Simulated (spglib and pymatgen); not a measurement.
```
CELL_PARAMETERS angstrom
      4.43571     0.00000     0.00000
      0.00000     5.49474     0.00000
      0.00000     0.00000     9.75635
ATOMIC_POSITIONS crystal
  Eu 0.00000 0.50000 0.00000
  Eu 0.00000 0.00000 0.50000
  Al 0.50000 0.00000 0.00000
  Al 0.50000 0.75323 0.25364
  Al 0.50000 0.24677 0.74636
  Al 0.50000 0.24677 0.25364
  Al 0.50000 0.75323 0.74636
  Ag 0.00000 0.50000 0.32149
  Ag 0.00000 0.50000 0.67851
  Ag 0.00000 0.00000 0.83251
  Ag 0.00000 0.00000 0.16749
  Ag 0.50000 0.50000 0.50000
```

### Question
Write the same structure as an XYZ file.

### Answer

```xyz
12
Lattice="4.4357 0.0000 0.0000 0.0000 5.4947 0.0000 0.0000 0.0000 9.7563" Properties=species:S:1:pos:R:3 pbc="T T T"
Eu     0.0000     2.7474     0.0000
Eu     0.0000     0.0000     4.8782
Al     2.2179     0.0000     0.0000
Al     2.2179     4.1388     2.4746
Al     2.2179     1.3559     7.2817
Al     2.2179     1.3559     2.4746
Al     2.2179     4.1388     7.2817
Ag     0.0000     2.7474     3.1366
Ag     0.0000     2.7474     6.6198
Ag     0.0000     0.0000     8.1223
Ag     0.0000     0.0000     1.6341
Ag     2.2179     2.7474     4.8782
```

Structure: Materials Project mp-1225828, relaxed with DFT. Worked out with spglib and pymatgen to 0.01 Å.
